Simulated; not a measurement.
**How a calculation on HgF2 (P1, 12 atoms in the cell) responds to its settings**

```yaml
crystal:
  lattice:
    - [4.77875, 0.00000, 0.00000]
    - [0.00000, 4.77875, 0.00000]
    - [0.00000, 0.00000, 4.77875]
  atoms:
    - { symbol: Hg, position: [0.03079, 0.01758, 0.99658] }
    - { symbol: Hg, position: [0.50020, 0.51053, 0.02909] }
    - { symbol: Hg, position: [0.99515, 0.47467, 0.49716] }
    - { symbol: Hg, position: [0.49955, 0.00859, 0.48757] }
    - { symbol: F, position: [0.37206, 0.41031, 0.39564] }
    - { symbol: F, position: [0.88878, 0.09826, 0.62808] }
    - { symbol: F, position: [0.64483, 0.89049, 0.10759] }
    - { symbol: F, position: [0.07859, 0.60761, 0.86844] }
    - { symbol: F, position: [0.59986, 0.60953, 0.61366] }
    - { symbol: F, position: [0.12624, 0.89552, 0.37995] }
    - { symbol: F, position: [0.38943, 0.10013, 0.89231] }
    - { symbol: F, position: [0.87450, 0.37678, 0.10394] }
```

Base run A: the program with PBE, self-consistent single point.

Its settings: kpoints.mp_grid.grid = 4 4 4; hamiltonian.xc = pbe; hamiltonian.pseudopotentials = {kind: paw} (the program's default PAW files); scf.occupations.method = gaussian; scf.occupations.width = 0.136 eV.

The starting cell was generated: these elements placed on a structure prototype, without a prior relaxation; it need not be a known phase or ordering of this composition. Its atoms were displaced at random. In the base run, with a pressure of about 159 GPa the cell is away from its equilibrium volume at this level. In the base run, forces exceed 1 eV/Å. The program's pressure includes its estimate of the finite-basis (Pulay) stress. A gap is left out here, as mesh or smearing make it unsure.

ΔF is the free energy per atom less that of run A. 

Run A gave: pressure (GPa) 159.17; largest force (eV/Å) 6.048; TS (meV/atom) 0.2.

Runs:
- B: scf.occupations.width = 0.025 eV
- C: scf.occupations.width = 0.2 eV
- D: scf.occupations.width = 0.5 eV
- E: scf.occupations.width = 0.8 eV

Problem. What does run D change against A?

Solution. The free energy goes down by 1.9 meV/atom, the pressure stays at 159.17 GPa and the largest force goes from 6.048 to 6.022 eV/Å.

Problem. What does run E change against A?

Solution. The free energy drops by 7.2 meV/atom, the pressure moves little (159.17 to 159.18 GPa) and the largest force goes from 6.048 to 5.963 eV/Å.

| run | ΔF (meV/atom) | pressure (GPa) | largest force (eV/Å) | TS (meV/atom) |
|---|---|---|---|---|
| A | 0.00 | 159.17 | 6.048 | 0.2 |
| B | 0.07 | 159.17 | 6.039 | 0.0 |
| C | -0.12 | 159.18 | 6.053 | 0.4 |
| D | -1.95 | 159.17 | 6.022 | 5.7 |
| E | -7.2 | 159.18 | 5.963 | 19.6 |

Keys are those of the program.
